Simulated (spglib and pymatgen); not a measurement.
**Fe$_{7}$C$_{3}$: a form to analyse**

```cif
data_C6Fe14
_chemical_formula_sum 'Fe14 C6'
_space_group_name_H-M_alt 'P63mc'
_space_group_IT_number 186
_space_group_name_Hall 'P 6c -2c'
_cell_length_a 6.82578
_cell_length_b 6.82578
_cell_length_c 4.49482
_cell_angle_alpha 90.000
_cell_angle_beta 90.000
_cell_angle_gamma 120.000
loop_
_atom_site_label
_atom_site_type_symbol
_atom_site_symmetry_multiplicity
_atom_site_Wyckoff_symbol
_atom_site_fract_x
_atom_site_fract_y
_atom_site_fract_z
_atom_site_occupancy
Fe1 Fe 6 c 0.09130 0.54565 0.31582 1
Fe2 Fe 6 c 0.24481 0.12240 0.48968 1
Fe3 Fe 2 b 0.66667 0.33333 0.30789 1
C1 C 6 c 0.37312 0.18656 0.09587 1
```

**Question.** Compute the powder pattern for Mo Kα radiation (λ = 0.71073 Å).

**Answer.** Simulated powder pattern, Mo Kα, λ = 0.71073 Å (kinematic, ideal powder, no thermal factors, no anomalous dispersion; the 30 strongest lines at most, above 1 %, up to 2θ = 45°):

```tsv
2θ (°)	d (Å)	I/Imax (%)	hkl
16.55	2.470	15	(2 0 -2 1)
18.20	2.247	8.3	(0002)
18.30	2.234	25	(2 1 -3 0)
19.48	2.101	39	(1 0 -1 2)
20.46	2.001	100	(2 1 -3 1)
20.78	1.970	9.2	(3 0 -3 0)
21.83	1.877	4.2	(1 1 -2 2)
22.71	1.805	25	(3 0 -3 1)
22.92	1.789	18	(2 0 -2 2)
24.04	1.706	11	(2 2 -4 0)
25.92	1.584	5.7	(2 1 -3 2)
26.68	1.540	5.1	(3 1 -4 1)
27.76	1.482	3.0	(3 0 -3 2)
27.83	1.478	1.9	(4 0 -4 0)
29.33	1.404	6.0	(4 0 -4 1)
30.84	1.336	9.2	(2 0 -2 3)
31.77	1.298	2.3	(3 2 -5 1)
33.19	1.244	2.2	(2 1 -3 3)
34.67	1.193	18	(3 0 -3 3)
34.99	1.182	2.8	(5 0 -5 0)
35.64	1.161	17	(3 2 -5 2)
36.22	1.143	14	(5 0 -5 1)
36.40	1.138	13	(3 3 -6 0)
36.87	1.124	1.9	(0004)
37.48	1.106	2.5	(3 1 -4 3)
37.56	1.104	3.3	(1 0 -1 4)
40.99	1.015	3.6	(3 3 -6 2)
41.62	1.000	3.4	(4 2 -6 2)
43.34	0.962	1.8	(6 0 -6 1)
43.45	0.960	2.5	(5 1 -6 2)
```

Coordinates from mp-18257 of the Materials Project (computed, not measured). Worked out with spglib and pymatgen to 0.01 Å.
